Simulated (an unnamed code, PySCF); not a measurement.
Gas-phase reaction in SMILES: C=C(F)C(F)(F)F [2,3,3,3-tetrafluoroprop-1-ene] + 7 [H][H] (H2) → 3 C (CH4) + 4 F (HF)
Each molecule is optimised on its own at B3LYP-D3(BJ)/def2-TZVP (unnamed code), one conformer each, not searched for the lowest.

Property: energy of full hydrogenation (0 K, with B3LYP-D3(BJ) harmonic zero-point energies from PySCF), in kJ/mol. Cores are frozen in the correlated levels unless marked. No spin-orbit coupling. No relativistic terms. Basis-set limits of correlation are two-point, X^-3; Hartree-Fock from the larger set.

```csv
level,program,energy of full hydrogenation (kJ/mol)
HF/aug-cc-pVTZ,unnamed code,-517.1
r2SCANh-D4/def2-TZVPD,unnamed code + dftd4,-450.7
MP2/cc-pVQZ,unnamed code,-508.6
"MP2/CBS(cc-pVTZ,cc-pVQZ)",unnamed code,-515.4
```

Problem. Estimate the value at CCSD(T)/CBS(cc-pVTZ,cc-pVQZ) as computed with the unnamed code.

Solution. -493.2 kJ/mol
